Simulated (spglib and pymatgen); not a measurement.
**Ni3P: one structure**

This cell was written in a non-standard basis with a shifted origin.

```yaml
crystal:
  lattice:
    - [2.85022, 1.15319, 5.87382]
    - [-5.77846, 2.91613, 1.43558]
    - [-2.56721, -4.87406, -3.68894]
  atoms:
    - { symbol: Ni, position: [0.34601, 0.54400, 0.60704] }
    - { symbol: Ni, position: [0.28662, 0.19086, 0.30503] }
    - { symbol: Ni, position: [0.01121, 0.76764, 0.16548] }
    - { symbol: Ni, position: [0.76874, 0.34506, 0.01143] }
    - { symbol: Ni, position: [0.32243, 0.55415, 0.19701] }
    - { symbol: Ni, position: [0.87676, 0.48889, 0.48274] }
    - { symbol: Ni, position: [0.61454, 0.96658, 0.78715] }
    - { symbol: Ni, position: [0.94202, 0.82275, 0.75134] }
    - { symbol: Ni, position: [0.90829, 0.20920, 0.72776] }
    - { symbol: Ni, position: [0.46673, 0.10244, 0.06256] }
    - { symbol: Ni, position: [0.59103, 0.75749, 0.13175] }
    - { symbol: Ni, position: [0.06234, 0.12078, 0.45923] }
    - { symbol: P, position: [0.16700, 0.82179, 0.61082] }
    - { symbol: P, position: [0.73720, 0.48985, 0.70868] }
    - { symbol: P, position: [0.36509, 0.39199, 0.90677] }
    - { symbol: P, position: [0.46295, 0.91965, 0.33657] }
```

Question: Reduce this cell to its standard setting and name the space group.

Answer: Tetragonal, point group -4, Pearson symbol tI32; the primitive cell holds 16 atoms. Sites, in one of the equivalent choices of origin:

Space group I-4 (No. 82); a = 8.863 Å, b = 8.863 Å, c = 4.324 Å, α = 90.00°, β = 90.00°, γ = 90.00°

```json
[
 {"atom": "Ni", "site": "8g", "symmetry": "1", "x": "0.3657", "y": "0.0326", "z": "0.0237"},
 {"atom": "Ni", "site": "8g", "symmetry": "1", "x": "0.1674", "y": "0.2208", "z": "0.2455"},
 {"atom": "Ni", "site": "8g", "symmetry": "1", "x": "0.0771", "y": "0.1121", "z": "0.7586"},
 {"atom": "P", "site": "8g", "symmetry": "1", "x": "0.2149", "y": "0.4511", "z": "0.0190"}
]
```

Structure: Materials Project mp-2296, relaxed with DFT. (spglib and pymatgen; tolerance 0.01 Å.)
